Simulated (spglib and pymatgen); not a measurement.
Space group P-4m2 (No. 115); a = b = 4.218 Å, c = 10.264 Å, α = β = γ = 90.00°

| atom | site | symmetry | x | y | z |
|---|---|---|---|---|---|
| Pr | 2g | 2mm. | 0.0000 | 0.5000 | 0.2564 |
| Ga | 2g | 2mm. | 0.5000 | 0.0000 | 0.1358 |
| Ga | 2g | 2mm. | 0.5000 | 0.0000 | 0.3811 |
| Ga | 1b | -4m2 | 0.5000 | 0.5000 | 0.0000 |
| Cu | 1d | -4m2 | 0.0000 | 0.0000 | 0.5000 |
| Cu | 1a | -4m2 | 0.0000 | 0.0000 | 0.0000 |
| Cu | 1c | -4m2 | 0.5000 | 0.5000 | 0.5000 |

The cell is strained by -3 % along [110]; perpendicular directions and fractional coordinates are kept.

### Question
What space group results, and how do the sites split?

### Answer
Orthorhombic, point group 222 (order 4, from 8), Pearson symbol oS20. Sites in one of the equivalent settings:

Space group C222 (No. 21); a = 5.786 Å, b = 5.965 Å, c = 10.264 Å, α = 90.00°, β = 90.00°, γ = 90.00°

```tsv
atom	site	symmetry	x	y	z
Pr	4k	..2	0.2500	0.2500	0.2564
Ga	4k	..2	0.2500	0.2500	0.8642
Ga	4k	..2	0.2500	0.2500	0.6189
Ga	2b	222	0.0000	0.5000	0.0000
Cu	2d	222	0.5000	0.5000	0.5000
Cu	2a	222	0.0000	0.0000	0.0000
Cu	2c	222	0.0000	0.5000	0.5000
```

Coordinates from mp-1219852 of the Materials Project (computed, not measured). (spglib and pymatgen; tolerance 0.01 Å.)
